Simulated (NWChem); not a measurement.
Molecule: C₂H₇FSi; SMILES C[SiH2]CF

```xyz
11

C     -1.0099     1.5494     0.1379
Si     0.6086     0.6542    -0.1701
C      0.4588    -1.1533     0.4077
F     -0.6129    -1.7471    -0.2368
H     -1.2273     1.6159     1.2151
H     -0.9900     2.5705    -0.2718
H     -1.8328     0.9991    -0.3434
H      0.9400     0.6588    -1.6282
H      1.7422     1.2847     0.5800
H      0.2942    -1.2107     1.4994
H      1.3752    -1.7296     0.1879
```
Atoms are numbered in this order, from 1.

Results from NWChem. Medium grid unless said otherwise, to which SCAN and Minnesota functionals are sensitive. All runs use the structure optimised with PBE0/def2-SVP.

Question: Among these, which level gives the lowest value of “dipole (D)”?
(A) TPSSh/def2-TZVP
(B) B3LYP/def2-TZVP
(C) Hartree-Fock/def2-TZVP
(D) PBE/def2-TZVP

Answer: D, PBE/def2-TZVP. Values: PBE/def2-TZVP 1.26; TPSSh/def2-TZVP 1.36; B3LYP/def2-TZVP 1.40; Hartree-Fock/def2-TZVP 1.63
